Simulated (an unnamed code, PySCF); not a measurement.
Stepwise substitution at one centre (Ge Br-OCH3). Gas-phase values, no solvent. One relaxed conformer stands for each flexible species; it need not be the lowest. Strings in code marks are SMILES.

Quantity: redistribution energy (mixed species minus the weighted end members), in eV.

Level 1: frozen-core MP2/cc-pVDZ // PBE0-D3(BJ)/def2-SVP (unnamed code)
Level 2: B3LYP/3-21G // PBE0-D3(BJ)/def2-SVP (PySCF)
Level 3: BP86/6-31G* // PBE0-D3(BJ)/def2-SVP (PySCF)
Level 4: PBE/6-31G* // PBE0-D3(BJ)/def2-SVP (PySCF)

| species | level 2 | level 3 | level 4 |
|---|---|---|---|
| 1 of 4 Br replaced by OCH3: `[Br][Ge]([Br])([O]C)[Br]` (C–O–Ge–Br torsion 60°) | -0.040 | -0.089 | -0.092 |
| 3 of 4 Br replaced by OCH3: `C[O][Ge]([Br])([O]C)[O]C` | -0.061 | -0.128 | -0.131 |
| 2 of 4 Br replaced by OCH3: `[O](C)[Ge]([O]C)([Br])[Br]` (C–O–Ge–Br torsion -179°, Br–Ge–O–C torsion 63°) | -0.059 | -0.128 | -0.133 |

What does level 1 give for each?


- 1 of 4 Br replaced by OCH3: `[Br][Ge]([Br])([O]C)[Br]` (C–O–Ge–Br torsion 60°): -0.070
- 3 of 4 Br replaced by OCH3: `C[O][Ge]([Br])([O]C)[O]C`: -0.101
- 2 of 4 Br replaced by OCH3: `[O](C)[Ge]([O]C)([Br])[Br]` (C–O–Ge–Br torsion -179°, Br–Ge–O–C torsion 63°): -0.101
